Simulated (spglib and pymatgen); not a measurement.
**Zr in Ibam**

```cif
data_Zr12
_chemical_formula_sum 'Zr12'
_space_group_name_H-M_alt 'Ibam'
_space_group_IT_number 72
_space_group_name_Hall '-I 2 2c'
_cell_length_a 5.43104
_cell_length_b 8.33611
_cell_length_c 6.21397
_cell_angle_alpha 90.000
_cell_angle_beta 90.000
_cell_angle_gamma 90.000
loop_
_atom_site_label
_atom_site_type_symbol
_atom_site_symmetry_multiplicity
_atom_site_Wyckoff_symbol
_atom_site_fract_x
_atom_site_fract_y
_atom_site_fract_z
_atom_site_occupancy
Zr1 Zr 4 a 0.00000 0.00000 0.25000 1
Zr2 Zr 8 j 0.07833 0.32272 0.00000 1
```

Question: Decompose the zone-centre vibrations into irreducible representations and say which are IR or Raman active.

Answer: Point group mmm, 6 atoms in the primitive cell, 18 modes. Γ = 2Ag + 3B1g + 2B2g + 2B3g + Au + 2B1u + 3B2u + 3B3u. Acoustic: B1u + B2u + B3u. IR active: B1u + 2B2u + 2B3u. Raman active: 2Ag + 3B1g + 2B2g + 2B3g. Silent: Au. (Labels as in phonopy's character tables, standard setting.)

Structure: Materials Project mp-1077723, relaxed with DFT. (spglib and pymatgen; tolerance 0.01 Å.)
